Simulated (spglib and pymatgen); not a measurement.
# SbCl$_{4}$F: one structure

Space group I-4 (No. 82); a = b = 13.082 Å, c = 7.963 Å, α = β = γ = 90.00°

| atom | site | symmetry | x | y | z |
|---|---|---|---|---|---|
| Sb | 8g | 1 | 0.0462 | 0.2795 | 0.2761 |
| Cl | 8g | 1 | 0.7204 | 0.0401 | 0.0139 |
| Cl | 8g | 1 | 0.2036 | 0.2012 | 0.2942 |
| Cl | 8g | 1 | 0.1402 | 0.0607 | 0.6939 |
| Cl | 8g | 1 | 0.4613 | 0.1719 | 0.0558 |
| F | 8g | 1 | 0.1208 | 0.4209 | 0.2455 |

Question: Which reflections appear in the electron diffraction pattern down [1 -1 0]?

Answer: one of each Friedel pair, out to 0.51 1/Å (kinematic intensities, thin crystal, no double diffraction; above 0.5 % of the strongest):

```
hkl     g (1/Å)  d (Å)  I (%)
------  -------  -----  -----
110       0.108  9.250    7.7
220       0.216  4.625    100
002       0.251  3.981     79
112       0.273  3.657    5.0
1 1 -2    0.273  3.657    5.0
330       0.324  3.083     53
222       0.331  3.017    0.7
2 2 -2    0.331  3.017    0.7
332       0.410  2.438    2.9
3 3 -2    0.410  2.438    2.9
440       0.432  2.313    8.8
442       0.500  2.000    5.4
4 4 -2    0.500  2.000    5.4
004       0.502  1.991     87
114       0.514  1.946    8.5
1 1 -4    0.514  1.946    8.5
```

Coordinates from mp-23412 of the Materials Project (computed, not measured). By spglib and pymatgen, symprec 0.01 Å.
